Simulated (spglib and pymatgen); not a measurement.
## Sr$_{2}$ZnS$_{3}$ in Pnma

Space group Pnma (No. 62); a = 8.532 Å, b = 4.096 Å, c = 16.522 Å, α = 90.00°, β = 90.00°, γ = 90.00°

```csv
atom,site,symmetry,x,y,z
Sr,4c,.m.,0.2408,0.7500,0.4581
Sr,4c,.m.,0.4198,0.2500,0.2151
Zn,4c,.m.,0.1270,0.7500,0.1334
S,4c,.m.,0.1812,0.7500,0.2736
S,4c,.m.,0.4912,0.2500,0.4012
S,4c,.m.,0.1261,0.2500,0.5718
```

All S atoms are moved by 0.15 Å along [010], the rest is kept.

Q: Which space group has the crystal after this change?

A: Orthorhombic, point group mm2 (order 4, from 8), Pearson symbol oP24. Sites in one of the equivalent settings:

Space group Pna2₁ (No. 33); a = 8.532 Å, b = 16.522 Å, c = 4.096 Å, α = β = γ = 90.00°

```tsv
atom	site	symmetry	x	y	z
Sr	4a	1	0.2408	0.4581	0.7500
Sr	4a	1	0.4198	0.2151	0.2500
Zn	4a	1	0.1270	0.1334	0.7500
S	4a	1	0.1812	0.2736	0.7134
S	4a	1	0.4912	0.4012	0.2134
S	4a	1	0.1261	0.5718	0.2134
```

Coordinates from mp-1190981 of the Materials Project (computed, not measured). (spglib and pymatgen; tolerance 0.01 Å.)
